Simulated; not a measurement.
## Refining one setting for CsI (Fm-3m, 2 atoms in the cell)

```yaml
crystal:
  lattice:
    - [0.00000, 3.75956, 3.75956]
    - [3.75956, 0.00000, 3.75956]
    - [3.75956, 3.75956, 0.00000]
  atoms:
    - { symbol: I, position: [0.00000, 0.00000, 0.00000] }
    - { symbol: Cs, position: [0.50000, 0.50000, 0.50000] }
```

Method of the run: r2SCAN, harder PAW files (source: dft) made with PBE (plane waves).

The starting cell was generated: these elements placed on a structure prototype, without a prior relaxation; it need not be a known phase or ordering of this composition. Spin-orbit coupling is off. The program's pressure includes its estimate of the finite-basis (Pulay) stress.

Held fixed: kpoints.mp_grid.grid = 4 4 4; hamiltonian.xc = r2scan; hamiltonian.pseudopotentials = {kind: paw, source: dft}; scf.occupations.method = cold; scf.occupations.width = 0.2 eV.

ΔF is the free energy per atom less that of the last row (1040 eV).

The first pressure column holds the program's estimate of the finite-basis (Pulay) stress, which hides part of the cutoff error; the other is without it.

```
basis.ecutwfc  ΔF (meV/atom)  pressure (GPa)  gap on the mesh (eV)  pressure at a fixed set of plane waves (GPa)  plane waves
-------------  -------------  --------------  --------------------  --------------------------------------------  -----------
210 eV               19676.7           -0.69                 4.581                                       -243.52          725
260 eV                4569.2            1.07                 4.650                                        -70.38          965
310 eV                 973.2            1.24                 4.701                                        -18.08         1363
365 eV                 154.0            1.32                 4.705                                         -2.67         1687
415 eV                  24.7            1.34                 4.706                                          0.57         2085
470 eV                   4.4            1.34                 4.706                                          1.26         2445
520 eV                   2.7            1.34                 4.706                                          1.32         2837
600 eV                  1.84            1.33                 4.706                                          1.32         3527
675 eV                  1.28            1.33                 4.706                                          1.33         4279
780 eV                  0.74            1.33                 4.706                                          1.33         5209
910 eV                  0.31            1.34                 4.706                                          1.33         6615
1040 eV                 0.00            1.34                 4.706                                          1.33         7991
```

Pressure within 0.05 GPa of the last row: from basis.ecutwfc = 365 eV on; the one before it is off by 0.10 GPa. The value it settles on is 1.34 GPa at this level of theory and with the other settings as held.

Energy within 5 meV/atom of the last row: from basis.ecutwfc = 470 eV on; the one before it is off by 25 meV/atom.

Gaps are taken between levels on the mesh.

Keys are those of the program.
